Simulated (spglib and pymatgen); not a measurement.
TiP₂W: orthorhombic, a = 3.2166 Å, b = 3.2849 Å, c = 11.1480 Å, α = 90.00°, β = 90.00°, γ = 90.00°.

Q: Give the spacings of the planes (-1 1 2) and (0 -1 2) and the angle between them.

A: d(-1 1 2) = 2.125 Å, d(0 -1 2) = 2.830 Å, angle between normals 111.3°; both lie in the zone [421].

Q: Give the spacings of the planes (231) and (331) and the angle between them.

A: d(231) = 0.902 Å, d(331) = 0.764 Å, angle between normals 11.3°; both lie in the zone [0 1 -3].

Q: Compute d for (113) and (1 1 -1) and their interplanar angle.

A: d(113) = 1.955 Å, d(1 1 -1) = 2.251 Å, angle between normals 43.4°; both lie in the zone [-1 1 0].

Structure: Materials Project mp-1216676, relaxed with DFT. Worked out with spglib and pymatgen to 0.01 Å.
